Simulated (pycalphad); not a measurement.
CALPHAD calculation (pycalphad, COST 507 light-alloy database (1999)), 1 atm. These are 1990s assessments: newer ones move some temperatures and phases. Phase fractions are per mole of atoms.

**Question.** Give the equilibrium state of Al-28.35Sn (at.%) at 527 °C.

**Answer.** 
```
T = 800.00 K, P = 101325 Pa, N = 1 mol of atoms
G = -37233 J/mol, H = 18975 J/mol, S = 70.26 J/(mol K)  (SER reference)
chemical potentials (J/mol): Al -30183, Sn -55051
phase             fraction      x(Al)      x(Sn)
FCC_A1              0.5773     0.9985     0.0015
LIQUID              0.4227     0.3314     0.6686
```

**Question.** Give the equilibrium state of Al-28.35Sn (at.%) at 177 °C.

**Answer.** 
```
T = 450.00 K, P = 101325 Pa, N = 1 mol of atoms
G = -16521 J/mol, H = 4021 J/mol, S = 45.65 J/(mol K)  (SER reference)
chemical potentials (J/mol): Al -13571, Sn -23978
phase             fraction      x(Al)      x(Sn)
FCC_A1              0.7151     1.0000   9.57e-06
BCT_A5              0.2849     0.0050     0.9950
```

FCC_A1 is fcc; BCT_A5 is bct (Sn).
